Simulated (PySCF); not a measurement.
Gas-phase reaction: CO₂ + 3 C₃H₈ = 2 CH₃OCH₃ + 2 C₃H₆ (cyclic)

Energies from PySCF, thermal terms from the rigid-rotor harmonic-oscillator model, ideal gas at 1 bar. 'Table' is the NASA 1993 thermochemical table (part measured, part estimated). † marks an energy on the PBE0/def2-TZVP geometry and frequencies; other levels use their own. CCSD(T) freezes the core. 6-31G* has spherical d functions here. All species are closed-shell singlets. B3LYP is the form with VWN-RPA correlation. CCSD(T) isn't extrapolated to the basis-set limit; its ΔH°(298 K) is 485.3 kJ in def2-SVP and 453.5 kJ in def2-TZVPP. The harmonic model lacks anharmonicity and excited electronic states, which grow with temperature; levels with a mode under 35 cm⁻¹ are left out. Internal rotation in C₃H₈, CH₃OCH₃ is treated as a harmonic vibration of one conformer, which makes the entropy rough.

```csv
level,"ΔH°(298 K), kJ",minus table,"ΔG°(600 K), kJ"
table,445.9,-,456.4
B3LYP/def2-TZVP†,452.5,6.6,463.8
CCSD(T)/def2-TZVPP†,453.5,7.6,464.7
HF/6-31G*,472.2,26.3,482.9
M06-2X/def2-TZVP†,401.3,-44.6,412.6
ωB97X-V/def2-TZVP†,431.5,-14.4,442.7
```
